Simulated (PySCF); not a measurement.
Computed shifts of a molecule C4H7BO, KT2/pcSseg-1 (PySCF), GIAO, gas phase, equivalent atoms averaged, in ppm (number of nuclei): ¹³C: 181.1 (1), 130.1 (1), 31.0 (1), 28.2 (1). ¹H: 5.83 (1), 5.06 (1), 2.48 (3), 1.89 (2). References: ¹³C against TMS (σ = 185.1 ppm); ¹¹B against BF3 (σ = 89.8 ppm); ¹⁷O against H2O (σ = 330.4 ppm); ¹H against TMS (σ = 31.47 ppm), references at their B3LYP-D3(BJ)/def2-TZVP geometries, non-relativistic. The structure is a stationary point at PBE0-D3(BJ)/def2-SVP. One conformer was computed; it need not be the lowest.

Problem. Identify the compound among the candidates.
A. CB1OC=C1C
B. CC1=CB(O)C1
C. CCB1C=CO1
D. C#CB(C)CO

Solution. B, CC1=CB(O)C1
